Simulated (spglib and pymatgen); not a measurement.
## Be$_{3}$As$_{2}$H$_{4}$O$_{10}$: a form to analyse

This cell was written in a non-standard basis with a shifted origin.

```
CELL_PARAMETERS angstrom
     -9.66745     8.19755     5.35438
     -1.39950     6.61970     7.42727
     16.63857     0.40113     0.99504
ATOMIC_POSITIONS crystal
  As 0.37006 0.63938 0.95769
  As 0.20206 0.30738 0.87369
  As 0.37006 0.93698 0.26869
  As 0.20206 0.60498 0.18469
  Be 0.65246 0.50578 0.25439
  Be 0.37686 0.87028 0.86949
  Be 0.37686 0.69248 0.36369
  Be 0.91966 0.73858 0.88799
  Be 0.19526 0.55188 0.77869
  Be 0.19526 0.37408 0.27289
  H  0.47686 0.76898 0.61529
  H  0.09526 0.47538 0.52709
  H  0.91526 0.38928 0.29339
  H  0.91526 0.09668 0.47819
  H  0.65686 0.85508 0.84899
  H  0.65686 0.14768 0.66419
  H  0.47686 0.59378 0.71789
  H  0.09526 0.65058 0.42449
  O  0.34326 0.39648 0.16079
  O  0.06586 0.94408 0.28219
  O  0.06586 0.24068 0.63999
  O  0.03486 0.07578 0.72279
  O  0.11306 0.35348 0.15039
  O  0.03486 0.17098 0.16839
  O  0.50626 0.00368 0.50239
  O  0.53726 0.16858 0.41959
  O  0.49886 0.05578 0.72259
  O  0.50626 0.30028 0.86019
  O  0.07326 0.18858 0.41979
  O  0.45906 0.50748 0.32339
  O  0.34326 0.23348 0.03879
  O  0.45906 0.89088 0.99199
  O  0.22886 0.84788 0.98159
  O  0.49886 0.26298 0.63259
  O  0.07326 0.98138 0.50979
  O  0.53726 0.07338 0.97399
  O  0.22886 0.01088 0.10359
  O  0.11306 0.73688 0.81899
```

Problem. Reduce this cell to its standard setting and name the space group.

Solution. Monoclinic, point group 2/m, Pearson symbol mS76; the primitive cell holds 38 atoms. Sites, in one of the equivalent choices of origin:

Space group C2/c (No. 15); a = 16.6731 Å, b = 4.7528 Å, c = 10.0471 Å, α = 90.00°, β = 94.53°, γ = 90.00°

```csv
atom,site,symmetry,x,y,z
Be,8f,1,0.2471,0.4546,0.1611
Be,4e,2,0.0000,0.3168,0.2500
H,8f,1,0.0924,0.1854,0.1037
H,8f,1,0.0513,0.0954,0.6624
As,8f,1,0.3445,0.0420,0.6012
O,8f,1,0.1657,0.4135,0.0583
O,8f,1,0.4390,0.0286,0.1685
O,8f,1,0.1789,0.1101,0.3983
O,8f,1,0.2772,0.1256,0.2024
O,8f,1,0.0450,0.1064,0.1464
```

Structure: Materials Project mp-24570, relaxed with DFT. By spglib and pymatgen, symprec 0.01 Å.
